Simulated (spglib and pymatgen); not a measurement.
## Gd2MgIrO6 in P2₁/c

Space group P2₁/c (No. 14); a = 5.420 Å, b = 5.743 Å, c = 9.463 Å, α = γ = 90.00°, β = 124.77°

```csv
atom,site,symmetry,x,y,z
Gd,4e,1,0.2678,0.4317,0.2487
Mg,2a,-1,0.0000,0.0000,0.0000
Ir,2d,-1,0.5000,0.0000,0.5000
O,4e,1,0.2480,0.6952,0.0558
O,4e,1,0.1408,0.0395,0.2522
O,4e,1,0.3707,0.1994,0.0579
```

**Question.** What layers does a cut along (010) meet, and what is the surface unit cell?

**Answer.** Surface mesh 5.420 Å × 7.773 Å, angle 90.2°, area 42.13 Å². The stacking repeats (up to a lateral shift) every 5.743 Å. Layers (atoms within 0.1 Å grouped), per mesh:

```
layer  height (Å)  atoms  formal charge  gap to next (Å)
-----  ----------  -----  -------------  ---------------
1            0.01     O2             -4             0.61
2            0.62     O2             -4             0.74
3            1.36     Gd             +3             0.17
4            1.52      O             -2             0.23
5            1.75  Ir Mg             +6             0.23
6            1.98      O             -2             0.17
7            2.14     Gd             +3             0.74
8            2.88     O2             -4             0.61
9            3.49     O2             -4             0.74
10           4.23     Gd             +3             0.17
11           4.39      O             -2             0.23
12           4.62  Ir Mg             +6             0.23
13           4.85      O             -2             0.17
14           5.01     Gd             +3             0.74
```

With formal charges Gd +3, Mg +2, Ir +4, O -2: the layers are charged, but a repeat unit that starts at layer 2 has no dipole, Tasker type II (non-polar for that cut).

Coordinates from mp-1188236 of the Materials Project (computed, not measured). Worked out with spglib and pymatgen to 0.01 Å.
